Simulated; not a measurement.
**2H-VOS monolayer in a perpendicular field**

What dipole does a perpendicular field induce in the 2H-VOS monolayer? A positive field points along +c.

Program: an electronic-structure code. Level of theory: plane-wave DFT, PBE-D3(BJ), built-in PAW (set soft_1); PAW set soft_1. Results are calculated unless marked as measured.

## (1) Starting point

The cell holds 3 atoms: 1 S, 1 V and 1 O. Its edges and angles: a = 2.993 Å, b = 2.993 Å, c = 36.649 Å, α = 90.0°, β = 90.0°, γ = 120.0°. Vacuum lies along c.

## (2) Relaxing the slab

The starting cell is a guess, so the in-plane lattice and the atoms are relaxed first, with the slab cut off from its images along the normal.

Input file input.yaml:

```yaml
crystal:
  lattice:
    - [2.992714, 0.0, 0.0]
    - [-1.496357, 2.5917663503, 0.0]
    - [0.0, 0.0, 36.6488884913]
  atoms:
    - { symbol: S, position: [0.3333333333, 0.6666666667, 0.4611326754] }
    - { symbol: V, position: [0.0, 0.0, 0.508411951], spin: 1.0 }
    - { symbol: O, position: [0.3333333333, 0.6666666667, 0.5388673246] }
  periodic: [true, true, false]
magnetization:
  spin_polarized: true
kpoints:
  mp_grid: { grid: [12, 12, 1] }
hamiltonian:
  xc: pbe
  dispersion: d3bj
  pseudopotentials: { kind: paw, paw: { folder: soft_1 } }
scf:
  occupations: { method: fermi_dirac, width: 0.05 }
  convergence: { dr2_threshold: 1.0e-09 }
relax:
  f_tol: 0.004
  max_steps: 90
  cell: {}
output:
  write_potential: true
  write_density: true
  volumetric_format: npy
```

The run is started by

```bash
$ dft run input.yaml --threads 2 --pin off --max-ram 3072MiB --backend cpu --events-out ev --progress --plain --runs-dir out
```

Numbers of over 12 decimals in the logs are rounded to 6 here.

The log of the run:

```text
Warning: relax.cell: scf.convergence.dr2_threshold = 1e-9 eV is looser than the 1.81714730589e-10 eV advised for a relaxation that steers and ends on the stress (1e-10 eV for each atom of the cell: 3, times the square of relax.cell.stress_2d_tol = 0.05 N/m over 12.8 Å (the atoms' height at the walk's start and 5 Å past either face), 3.891e-2 GPa, over a crystal's default 0.05). What an SCF threshold leaves in a stress goes as its square root, and in the free energy as the threshold itself, and one threshold admits the most on a small cell: [figures from the program's tests cut] Set scf.convergence.dr2_threshold to 1.81714730589e-10 eV or tighter. [rest of the remark cut]
Engine: dft, x86_64-unknown-linux-gnu
Pseudopotentials: kind: paw
Pseudopotential: S, paw, valence charge 6, recommended cutoff 420 eV (normal), soft_1/S.paw
Pseudopotential: V, paw, valence charge 13, recommended cutoff 420 eV (normal), soft_1/V.paw
Pseudopotential: O, paw, valence charge 6, recommended cutoff 420 eV (normal), soft_1/O.paw
Functional definition: PBE
  parameter kappa = 0.804
  parameter beta = 0.066725
  exchange = pbe_x(kappa = kappa, mu = beta*pi^2/3)
  correlation = pbe_c(beta = beta)
Crystal: 3 atoms, lattice volume = 284.264 Å³
Basis set: ecut = 420 eV, 5391 PW (Γ), exchange–correlation on 48×48×500 points (8 copies of the dense FFT grid, shifted against one another)
Bands: 17, of which v1, the nominal top of the filled ones, is band 13 counted from 1 (12 counted from 0)
Symmetry: 6 space group operations
Space group: P3m1 (ITA 156), of the structure as read, at distance tolerance 6.6e-5 Å
Magnetic group: BNS 156.49 (UNI 1279), of the structure as read, at distance tolerance 6.6e-5 Å
k-points: 19 of 144 (time reversal used)
Non-local potential: S, projectors of the file, l = 0: 2, l = 1: 2, l = 2: 1
Non-local potential: V, projectors of the file, l = 0: 3, l = 1: 2, l = 2: 3, l = 3: 1
Non-local potential: O, projectors of the file, l = 0: 2, l = 1: 2, l = 2: 1
PAW form: soft (Blöchl's): semilocal exchange-correlation on the pseudo side does not see the compensation charge
PAW one-centre angular grid: S, 110 points (default); XC on 64 Gauss nodes
PAW one-centre angular grid: V, 590 points (default); XC on 64 Gauss nodes
PAW one-centre angular grid: O, 110 points (default); XC on 64 Gauss nodes
Initial density: superposition of atomic densities (neutral atoms: chi_scale 0, normalization atom)
Starting moments: Σ|m| = 1 μB on 1 of 3 sites
Initial wavefunctions: pseudopotential atomic-orbital guess
Functional: x = pbe(κ = 0.804, μ = 0.219515), c = pbe(β = 0.066725)
SCF iter   1: F=—  HF=-4386.535527 eV  |F-HF|=—  |Δ(HF+E_count)|=         —  Δρ=2.75e-2 (↑2.75e-2 ↓2.48e-2)  dr2=1.05e1  dr2_m=3.89e-2  M=0.874 μB ∫|m|=0.993 μB  β_m=0.30  ethr=3.10e-3  ⟨swp⟩=15.3  Hψ=6224  notcnv=0
Mixer restart at iter 1: flushing history
preconditioner: auto → LDOS  [metal: Δε(μ)=0.084 eV  Ē_g=9.237 eV  σ=0.050 eV  W_gap=0.40  n_scr=20 (ndim 8)  ℏωp=9.1 eV  f_vac=0.815  D(μ)=0.92/eV (n_scr^D=8)]
spin=Collinear: LDOS preconditioning applied to the charge; magnetization (m = ρ↑ − ρ↓) channel mixes plain (no charge-response kernel on spin).
SCF iter   2: F=—  HF=-4384.539116 eV  |F-HF|=—  |Δ(HF+E_count)|=    2.00e0  Δρ=1.23e-2 (↑1.23e-2 ↓1.12e-2)  dr2=2.21e0  dr2_m=1.49e-2  M=0.874 μB ∫|m|=1.025 μB  β_m=0.41  ethr=3.10e-3  ⟨swp⟩=4.0  Hψ=2060  notcnv=0
SCF iter   3: F=—  HF=-4384.030269 eV  |F-HF|=—  |Δ(HF+E_count)|=   5.09e-1  Δρ=3.73e-3 (↑3.24e-3 ↓3.73e-3)  dr2=5.11e-2  dr2_m=2.81e-3  M=0.851 μB ∫|m|=1.036 μB  β_m=0.52  ethr=3.10e-3  ⟨swp⟩=2.9  Hψ=1514  notcnv=0
SCF iter   4: F=—  HF=-4384.084005 eV  |F-HF|=—  |Δ(HF+E_count)|=         —  Δρ=1.68e-3 (↑1.68e-3 ↓1.61e-3)  dr2=1.65e-2  dr2_m=2.22e-3  M=0.840 μB ∫|m|=1.009 μB  β_m=0.52  ethr=2.04e-4  ⟨swp⟩=4.0  Hψ=1702  notcnv=0
SCF iter   5: F=—  HF=-4384.092924 eV  |F-HF|=—  |Δ(HF+E_count)|=         —  Δρ=7.46e-4 (↑7.46e-4 ↓6.01e-4)  dr2=3.80e-3  dr2_m=4.12e-4  M=0.853 μB ∫|m|=1.032 μB  β_m=0.52  ethr=6.61e-5  ⟨swp⟩=2.9  Hψ=1236  notcnv=0
SCF iter   6: F=—  HF=-4384.095035 eV  |F-HF|=—  |Δ(HF+E_count)|=   2.11e-3  Δρ=3.58e-4 (↑2.62e-4 ↓3.58e-4)  dr2=4.50e-4  dr2_m=1.63e-4  M=0.856 μB ∫|m|=1.038 μB  β_m=0.59  ethr=1.52e-5  ⟨swp⟩=2.8  Hψ=1091  notcnv=0
SCF iter   7: F=—  HF=-4384.095692 eV  |F-HF|=—  |Δ(HF+E_count)|=   6.57e-4  Δρ=1.87e-4 (↑1.87e-4 ↓1.70e-4)  dr2=4.72e-5  dr2_m=6.52e-5  M=0.861 μB ∫|m|=1.045 μB  β_m=0.73  ethr=1.80e-6  ⟨swp⟩=3.0  Hψ=1195  notcnv=0
SCF iter   8: F=—  HF=-4384.095888 eV  |F-HF|=—  |Δ(HF+E_count)|=   1.96e-4  Δρ=8.21e-5 (↑8.21e-5 ↓5.81e-5)  dr2=5.91e-6  dr2_m=1.25e-5  M=0.866 μB ∫|m|=1.052 μB  β_m=0.87  ethr=1.89e-7  ⟨swp⟩=3.2  Hψ=1449  notcnv=0
SCF iter   9: F=—  HF=-4384.095900 eV  |F-HF|=—  |Δ(HF+E_count)|=   1.22e-5  Δρ=1.83e-5 (↑1.65e-5 ↓1.83e-5)  dr2=2.62e-6  dr2_m=1.31e-7  M=0.868 μB ∫|m|=1.055 μB  β_m=0.78  ethr=2.36e-8  ⟨swp⟩=3.2  Hψ=1379  notcnv=0
SCF iter  10: F=—  HF=-4384.095900 eV  |F-HF|=—  |Δ(HF+E_count)|=   9.39e-9  Δρ=4.95e-6 (↑4.95e-6 ↓4.72e-6)  dr2=3.97e-7  dr2_m=2.64e-8  M=0.868 μB ∫|m|=1.055 μB  β_m=0.89  ethr=1.05e-8  ⟨swp⟩=3.2  Hψ=1374  notcnv=0
SCF iter  11: F=—  HF=-4384.095900 eV  |F-HF|=—  |Δ(HF+E_count)|=   2.23e-7  Δρ=1.41e-6 (↑1.41e-6 ↓1.39e-6)  dr2=1.45e-8  dr2_m=1.39e-9  M=0.868 μB ∫|m|=1.055 μB  β_m=0.81  ethr=1.59e-9  ⟨swp⟩=3.4  Hψ=1235  notcnv=0
SCF iter  12: F=—  HF=-4384.095900 eV  |F-HF|=—  |Δ(HF+E_count)|=   7.04e-9  Δρ=3.76e-7 (↑3.44e-7 ↓3.76e-7)  dr2=3.20e-9  dr2_m=2.06e-10  M=0.868 μB ∫|m|=1.055 μB  β_m=0.79  ethr=5.82e-11  ⟨swp⟩=3.6  Hψ=1558  notcnv=0
SCF iter  13: F=—  HF=-4384.095900 eV  |F-HF|=—  |Δ(HF+E_count)|=   8.43e-9  Δρ=1.65e-7 (↑1.65e-7 ↓1.45e-7)  dr2=2.29e-10  dr2_m=4.23e-11  M=0.868 μB ∫|m|=1.055 μB  β_m=0.77  ethr=1.28e-11  ⟨swp⟩=3.1  Hψ=1143  notcnv=0
SCF iter  14: F=-4384.095900 eV  HF=-4384.095900 eV  |F-HF|=3.28e-10  |Δ(HF+E_count)|=  8.76e-10  Δρ=7.11e-8 (↑7.11e-8 ↓5.30e-8)  dr2=6.43e-11  dr2_m=5.12e-12  M=0.868 μB ∫|m|=1.055 μB  ethr=1.00e-12  ⟨swp⟩=8.1  Hψ=4730  notcnv=0
SCF 1 converged in 14 iterations: F = -4384.095900 eV  dr2 = 6.43e-11
  greatest PAW one-centre occupation: 1.000 electrons in one spin orbital (limit 2), on the V atom at site 1 (counted from 0), in its partial waves of l = 0
relax step   1: F+E_penalty+E_count = -4384.09590024 eV  Δ(F+E_penalty+E_count) = +0.000e0 eV  max|allowed force component| = 2.609e0 eV/Å  Δτ_max = 0.0000 Å  P = -6.657 N/m  Ω = 284.264 Å³  fix = [c, alpha, beta]  reactions: c -0.000 N/m  (14 SCF iters, accepted)
[...]
SCF iter  11: F=-4384.482540 eV  HF=-4384.482540 eV  |F-HF|=1.58e-9  |Δ(HF+E_count)|=   6.13e-9  Δρ=8.74e-8 (↑8.08e-8 ↓8.74e-8)  dr2=1.90e-10  dr2_m=1.00e-12  M=0.697 μB ∫|m|=0.794 μB  ethr=4.00e-12  ⟨swp⟩=9.2  Hψ=5126  notcnv=0
SCF 3 converged in 11 iterations: F = -4384.482540 eV  dr2 = 1.90e-10
relax step   3: F+E_penalty+E_count = -4384.48253975 eV  Δ(F+E_penalty+E_count) = -8.150e-2 eV  max|allowed force component| = 5.689e-2 eV/Å  Δτ_max = 0.0410 Å  P = -0.779 N/m  Ω = 274.779 Å³  energy of the carried Pulay correction = +2.381e-3 eV  fix = [c, alpha, beta]  reactions: c -0.000 N/m  (11 SCF iters, accepted)
[...]
relax step   4: F+E_penalty+E_count = -4384.48444882 eV  Δ(F+E_penalty+E_count) = -1.909e-3 eV  max|allowed force component| = 3.379e-2 eV/Å  Δτ_max = 0.0009 Å  P = +0.086 N/m  Ω = 272.591 Å³  energy of the carried Pulay correction = +2.942e-3 eV  fix = [c, alpha, beta]  reactions: c +0.000 N/m  (9 SCF iters, accepted)
[...]
relax step   5: F+E_penalty+E_count = -4384.48445756 eV  Δ(F+E_penalty+E_count) = -8.741e-6 eV  max|allowed force component| = 2.948e-3 eV/Å  Δτ_max = 0.0011 Å  P = -0.000 N/m  Ω = 272.721 Å³  energy of the carried Pulay correction = +2.909e-3 eV  fix = [c, alpha, beta]  reactions: c -0.000 N/m  (8 SCF iters, accepted)
Basis set: ecut = 420 eV, 5271 PW (Γ), exchange–correlation on 40×40×500 points (8 copies of the dense FFT grid, shifted against one another)
Initial wavefunctions: pseudopotential atomic-orbital guess (no wavefunctions were taken with the density)
iter 1 solved again at ethr=7.06e-7 eV; its pass at ethr=3.10e-3 eV (dr2=1.77e-4 eV) is discarded
SCF iter   1: F=—  HF=-4384.481871 eV  |F-HF|=—  |Δ(HF+E_count)|=         —  Δρ=4.11e-5 (↑4.07e-5 ↓4.11e-5)  dr2=1.13e-5  dr2_m=1.58e-8  M=0.698 μB ∫|m|=0.789 μB  β_m=0.65  ethr=7.06e-7  ⟨swp⟩=5.7  Hψ=9810  notcnv=0
preconditioner: auto → LDOS  [metal: Δε(μ)=0.062 eV  Ē_g=8.735 eV  σ=0.050 eV  W_gap=0.28  n_scr=18 (ndim 8)  ℏωp=9.3 eV  f_vac=0.830  D(μ)=2.44/eV (n_scr^D=14)]
spin=Collinear: LDOS preconditioning applied to the charge; magnetization (m = ρ↑ − ρ↓) channel mixes plain (no charge-response kernel on spin).
SCF iter   2: F=—  HF=-4384.481841 eV  |F-HF|=—  |Δ(HF+E_count)|=   2.99e-5  Δρ=1.94e-5 (↑1.87e-5 ↓1.94e-5)  dr2=3.68e-6  dr2_m=2.62e-9  M=0.698 μB ∫|m|=0.789 μB  β_m=0.51  ethr=4.53e-8  ⟨swp⟩=2.9  Hψ=1250  notcnv=0
SCF iter   3: F=—  HF=-4384.481841 eV  |F-HF|=—  |Δ(HF+E_count)|=   2.05e-7  Δρ=1.04e-5 (↑1.04e-5 ↓1.01e-5)  dr2=1.07e-6  dr2_m=3.50e-10  M=0.698 μB ∫|m|=0.789 μB  β_m=0.63  ethr=1.47e-8  ⟨swp⟩=2.2  Hψ=873  notcnv=0
SCF iter   4: F=—  HF=-4384.481842 eV  |F-HF|=—  |Δ(HF+E_count)|=   7.08e-7  Δρ=2.79e-6 (↑2.79e-6 ↓2.38e-6)  dr2=2.20e-7  dr2_m=4.37e-10  M=0.698 μB ∫|m|=0.789 μB  β_m=0.62  ethr=4.30e-9  ⟨swp⟩=2.6  Hψ=958  notcnv=0
SCF iter   5: F=—  HF=-4384.481842 eV  |F-HF|=—  |Δ(HF+E_count)|=   3.84e-7  Δρ=1.13e-6 (↑1.13e-6 ↓7.01e-7)  dr2=1.23e-8  dr2_m=8.45e-10  M=0.698 μB ∫|m|=0.789 μB  β_m=0.67  ethr=8.78e-10  ⟨swp⟩=2.3  Hψ=943  notcnv=0
SCF iter   6: F=—  HF=-4384.481842 eV  |F-HF|=—  |Δ(HF+E_count)|=   1.28e-7  Δρ=3.83e-7 (↑3.70e-7 ↓3.83e-7)  dr2=2.83e-10  dr2_m=2.73e-10  M=0.698 μB ∫|m|=0.789 μB  β_m=0.83  ethr=4.94e-11  ⟨swp⟩=3.5  Hψ=1361  notcnv=0
SCF iter   7: F=-4384.481842 eV  HF=-4384.481842 eV  |F-HF|=6.57e-10  |Δ(HF+E_count)|=   2.53e-8  Δρ=2.17e-7 (↑2.17e-7 ↓1.06e-7)  dr2=3.19e-10  dr2_m=1.15e-11  M=0.698 μB ∫|m|=0.789 μB  ethr=1.13e-12  ⟨swp⟩=10.3  Hψ=5593  notcnv=0
SCF 6 converged in 7 iterations: F = -4384.481842 eV  dr2 = 3.19e-10
relax step   6: F+E_penalty+E_count = -4384.48184249 eV  Δ(F+E_penalty+E_count) = +2.615e-3 eV  max|allowed force component| = 2.100e-3 eV/Å  Δτ_max = 0.0000 Å  P = -0.041 N/m  Ω = 272.721 Å³  fix = [c, alpha, beta]  reactions: c -0.000 N/m  stress off target by 4.13e-2 N/m on what of the cell is left free  SCF on the basis re-selected at this cell (its energy is not comparable with the rows above)  (7 SCF iters)
basis re-selected at this cell: Δ(F+E_penalty+E_count) = +2.615e-3 eV, ΔP = -0.041 N/m vs the last step (what re-selecting the basis moved, of the pressure what is left beyond the Pulay correction that the steps carried, after the strain that the cell walked since its last selection, with what the two solves' SCF thresholds leave and, on support functions, any second-order correction that the steps lacked; it is no measure of the basis error at this ecutwfc). The dense FFT grid was sized anew with the basis: this SCF ran on 20×20×250 points, the steps before it on 24×24×250, so part of this shift can come from that change (see relax.cell in the input reference). [rest of the remark cut]
WARN: The output density's exchange-correlation potential varies sharply where the density is thin. Do not read a vacuum level from v_tot or v_xc, or from such a field of the output density. On a cell that repeats whose density bears no net charge and no dipole along the vacuum's axis use v_es (v_loc + v_h of the components); under efield.dipole_correction with no amplitude use v_es + v_field, which holds any externa [...]
SCF converged after 7 iterations
Magnetization: 0.6978 μB (12.8489 up, 12.1511 down)
Absolute magnetization: 0.7893 μB (∫|ρ↑−ρ↓|, with the PAW one-centre terms)
Spin contamination: 0.0077 ħ² per cell (⟨S²⟩ above its minimum at these occupations)
Per-site moments (μB) at R_I (Å): [(-0.033581, 0.967834), (0.458756, 0.806129), (0.058539, 0.806129)]
Free energy (F): -4384.481842 eV
Harris-Foulkes:  -4384.481842 eV  (|F-HF|=6.57e-10)
Internal energy: -4384.462811 eV  (E = F + TS)
E sigma→0 (E₀):  -4384.472327 eV
Entropy (-TS):   -0.019031 eV (-6.344 meV/atom)
Fermi energy:    -5.911254 eV
--- Per-component energies (eV) ---
  E_band       = -621.154615
  E_kinetic    = 569.938338
  E_local      = -62334.399606  (includes V_loc(G=0)·N_el)
  E_nonlocal   = 166.692468
  E_hartree    = 30780.096085
  E_xc         = -275.834552
  E_vxc        = -319.999470  (∫ρ·V_xc dr)
  E_paw        = -1895.526738  (= ΣΔE_a)
  E_vpaw       = -263.581445  (= ΣTr[D̂ρ^β])
  E_aug_tail   = 0.001965  (compensation charges beyond the density's cutoff)
  E_ewald      = 28605.245378
  E_disp       = -0.676149  (pairwise vdW)
  E_smearing   = -0.019031  (= −TS)
  E_closure    = -0.000000  (closes the sum)
  Σ components = -4384.481842   (vs F -4384.481842, Δ=0.00e0)
--- Forces (eV/Å), atoms counted from 1 ---
  atom   1  S      0.00000000    -0.00000000     0.00209866
  atom   2  V      0.00000000    -0.00000000    -0.00201702
  atom   3  O      0.00000000    -0.00000000    -0.00008429
  max |Σ_I F_I| component: 2.64e-6 eV/Å
--- 2D stress c σ (N/m, compression-positive) ---
       -0.041309       0.000000       0.000000
        0.000000      -0.041309      -0.000000
        0.000000      -0.000000      -0.000000
  P = ½ c Tr σ = -0.0413 N/m
--- Band table (eV; the first three rows and the last of 38) ---
  k-point 0 ↑: bands = [... 9 lower, -8.8257, -7.0121, -7.0121, -5.1482, -3.6144, -3.6144, -3.0272, -3.0272]
  k-point 1 ↑: bands = [... 9 lower, -8.7433, -7.2365, -7.1026, -5.2675, -3.7124, -3.5822, -3.3409, -3.0775]
  k-point 2 ↑: bands = [... 9 lower, -8.6457, -7.8686, -7.2924, -5.6573, -4.1246, -3.7125, -3.5190, -3.0076]
  k-point 18 ↓: bands = [... 9 lower, -10.2900, -9.8107, -7.8333, -5.8507, -4.4792, -3.3316, -2.8990, -2.5645]
  the weakly bound empty levels are not read free of the cell's end (no_gap_told)
--- Relaxed structure (5 steps of the walk, 5 accepted, 1 SCFs on fresh bases) ---
  F+E_penalty+E_count = -4384.48184249 eV   max|allowed force component| = 2.100e-3 eV/Å   (the final SCF, on the basis selected at the relaxed cell)
  cell:  # Å, volume = 272.7212 Å³
    - [2.931324, 0, 0]
    - [-1.465662, 2.538601, 0]
    - [0, 0, 36.6488884913]
  atoms:
    - { symbol: S, position: [0.333333, 0.666667, 0.464356] }
    - { symbol: V, position: [0, -3.6858584534909204e-17, 0.508696] }
    - { symbol: O, position: [0.333333, 0.666667, 0.535360] }
```

It took 82 s on 2 threads of Intel Xeon Platinum 8375C at 2.90GHz (Ice Lake), shared host; peak memory 0.66 GiB.

The steps of the relaxation:

```csv
step,energy less that of the first step (eV),largest force component (eV/Å),volume (Å³)
1,0.0000,2.6087,284.26
2,-0.3051,0.6082,288.10
3,-0.3866,0.0569,274.78
4,-0.3885,0.0338,272.59
5,-0.3886,0.0029,272.72
6*,-0.3859,0.0021,272.72
```

Relaxation steps marked * repeat the geometry before them on a plane-wave basis chosen anew for their cell, so energy and pressure can jump there.

The run keeps the 6 symmetry operations that it works with, so distortions that break them were not tested.

```csv
cell as run,before,after,change
a (Å),2.993,2.931,-2.1 %
b (Å),2.993,2.931,-2.1 %
```

The atoms that moved most (Å, along periodic axes as changes of fractional coordinates times the final cell, across vacuum about the mean position):

```csv
atom,dx,dy,dz,length
O3,0.000,0.000,-0.129,0.129
S1,0.000,0.000,0.118,0.118
V2,0.000,0.000,0.010,0.010
```

Final coordinates:

```cif
data_structure
_symmetry_space_group_name_H-M 'P 1'
_symmetry_Int_Tables_number 1
_cell_length_a 2.9313
_cell_length_b 2.9313
_cell_length_c 36.6489
_cell_angle_alpha 90.000
_cell_angle_beta 90.000
_cell_angle_gamma 120.000
_cell_volume 272.72
loop_
_atom_site_label
_atom_site_type_symbol
_atom_site_fract_x
_atom_site_fract_y
_atom_site_fract_z
_atom_site_occupancy
S1 S 0.33333 0.66667 0.46436 1
V2 V 0.00000 0.00000 0.50870 1
O3 O 0.33333 0.66667 0.53536 1
```

Numbers from this step:

* energy at zero smearing: -4384.4723 eV
* total moment: 0.6978 μB
* site moments: -0.03358, 0.4588, 0.05854 μB

Site moment by atom:

```csv
atom,site moment (μB)
S1,-0.034
V2,0.459
O3,0.059
```

The lattice constant a goes from 2.993 to 2.931 Å.

[end of part 1 of 2]

[Logs are printed without paths, hosts, clocks, repeated set-up lines and the standing remarks that a program may print on its own settings, such as how far it seeks lower states.]

[Hosts, paths, dates, database ids (printed as entryN), source tags and the programs' standing remarks are cut or masked in the printed files.]

[Maps of the electrostatic potential energy from the program leave out the sawtooth potential of an applied field or a dipole correction, so their vacuum need not be flat; planar profiles and work functions include it.]
